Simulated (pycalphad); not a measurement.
All values are pycalphad results on the COST 507 light-alloy database (1999) (1 atm), not direct measurements. No gas phase is included, though pure Mg would boil below 1377 °C. The database dates from 1999; later assessments differ in places, in temperatures and in the compounds included. Not assessed as a whole: an extrapolation from subsystems, which can miss ternary compounds. Diffusion is slow at the low end, where real alloys seldom reach equilibrium.

Molar enthalpy of Al-0.26Mn-0.82Mg-8.72Cr (at.%) in equilibrium (SER reference):

```json
[
 {"T (°C)": "1377", "H (kJ/mol)": "49.87", "phases": "liquid"},
 {"T (°C)": "1302", "H (kJ/mol)": "47.42", "phases": "liquid"},
 {"T (°C)": "1227", "H (kJ/mol)": "44.98", "phases": "liquid"},
 {"T (°C)": "1152", "H (kJ/mol)": "42.54", "phases": "liquid"},
 {"T (°C)": "1077", "H (kJ/mol)": "40.12", "phases": "liquid"},
 {"T (°C)": "1027", "H (kJ/mol)": "38.51", "phases": "liquid"},
 {"T (°C)": "1002", "H (kJ/mol)": "37.70", "phases": "liquid"},
 {"T (°C)": "927", "H (kJ/mol)": "28.34", "phases": "liquid + AL11CR2"},
 {"T (°C)": "852", "H (kJ/mol)": "22.53", "phases": "liquid + AL11CR2"},
 {"T (°C)": "777", "H (kJ/mol)": "19.09", "phases": "AL11CR2 + liquid"},
 {"T (°C)": "702", "H (kJ/mol)": "15.39", "phases": "AL13CR2 + liquid"},
 {"T (°C)": "627", "H (kJ/mol)": "9.36", "phases": "AL13CR2 + fcc + liquid + AL6MN"},
 {"T (°C)": "602", "H (kJ/mol)": "8.40", "phases": "AL13CR2 + fcc + AL6MN"},
 {"T (°C)": "577", "H (kJ/mol)": "7.57", "phases": "AL13CR2 + fcc + AL6MN"},
 {"T (°C)": "552", "H (kJ/mol)": "6.77", "phases": "AL13CR2 + fcc + AL6MN"},
 {"T (°C)": "477", "H (kJ/mol)": "4.44", "phases": "AL13CR2 + fcc + AL6MN"},
 {"T (°C)": "402", "H (kJ/mol)": "2.22", "phases": "AL13CR2 + fcc + AL6MN"},
 {"T (°C)": "327", "H (kJ/mol)": "0.08", "phases": "AL13CR2 + fcc + AL6MN"},
 {"T (°C)": "252", "H (kJ/mol)": "-1.99", "phases": "AL13CR2 + fcc + AL6MN"},
 {"T (°C)": "177", "H (kJ/mol)": "-4.00", "phases": "AL13CR2 + fcc + AL12MN"},
 {"T (°C)": "102", "H (kJ/mol)": "-5.99", "phases": "AL13CR2 + fcc + AL12MN + ALMG_BETA"}
]
```

Cooling from 1002 °C to 602 °C, across the freezing range, releases 29.3 kJ/mol, or 1000 J/g. The slope is 32 J/(mol K) in the liquid and 33 J/(mol K) just below the solidus, where it includes any heat of precipitation. Liquidus 979 °C, solidus 624 °C. Changes were sought between steps of 25 K, so a narrower field can be missed.

Database names, with the compositions (at.%) that they take in these runs: AL11CR2: Al 85 Cr 15; AL13CR2: Al 87 Cr 13; AL6MN: Al 86 Mn 14; AL12MN: Al 92 Mn 8; ALMG_BETA: Al 61 Mg 39.
